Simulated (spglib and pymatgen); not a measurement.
# ZrH6(OF3)2: a form to analyse

Data:

```
CELL_PARAMETERS angstrom
      3.68730    -6.38983     0.00000
      3.68730     6.38983     0.00000
     -2.65413     0.00000     6.28173
ATOMIC_POSITIONS crystal
  Zr 0.95280 0.04720 0.25000
  Zr 0.04720 0.95280 0.75000
  H  0.61610 0.14990 0.37380
  H  0.38390 0.85010 0.62620
  H  0.85010 0.38390 0.12620
  H  0.14990 0.61610 0.87380
  H  0.40380 0.75900 0.06360
  H  0.59620 0.24100 0.93640
  H  0.24100 0.59620 0.43640
  H  0.75900 0.40380 0.56360
  H  0.47730 0.27050 0.44360
  H  0.52270 0.72950 0.55640
  H  0.72950 0.52270 0.05640
  H  0.27050 0.47730 0.94360
  O  0.38840 0.74420 0.50950
  O  0.61160 0.25580 0.49050
  O  0.25580 0.61160 0.99050
  O  0.74420 0.38840 0.00950
  F  0.00380 0.37120 0.29960
  F  0.99620 0.62880 0.70040
  F  0.62880 0.99620 0.20040
  F  0.37120 0.00380 0.79960
  F  0.06640 0.88640 0.43840
  F  0.93360 0.11360 0.56160
  F  0.11360 0.93360 0.06160
  F  0.88640 0.06640 0.93840
  F  0.29130 0.28390 0.39570
  F  0.70870 0.71610 0.60430
  F  0.71610 0.70870 0.10430
  F  0.28390 0.29130 0.89570
```

Q: Find the space group, the conventional cell and the occupied Wyckoff positions.

A: Monoclinic, point group 2/m, Pearson symbol mS60; the primitive cell holds 30 atoms. Sites, in one of the equivalent choices of origin:

Space group C2/c (No. 15); a = 7.3746 Å, b = 12.7797 Å, c = 6.8194 Å, α = 90.00°, β = 112.90°, γ = 90.00°

```tsv
atom	site	symmetry	x	y	z
Zr	4e	2	0.0000	0.0472	0.7500
H	8f	1	0.1170	0.7331	0.1262
H	8f	1	0.0814	0.3224	0.0636
H	8f	1	0.1261	0.6034	0.0564
O	8f	1	0.0663	0.6779	0.0095
F	8f	1	0.3125	0.3163	0.2004
F	8f	1	0.0236	0.0900	0.0616
F	8f	1	0.2876	0.0037	0.3957
```

Coordinates from mp-1192835 of the Materials Project (computed, not measured). Worked out with spglib and pymatgen to 0.01 Å.
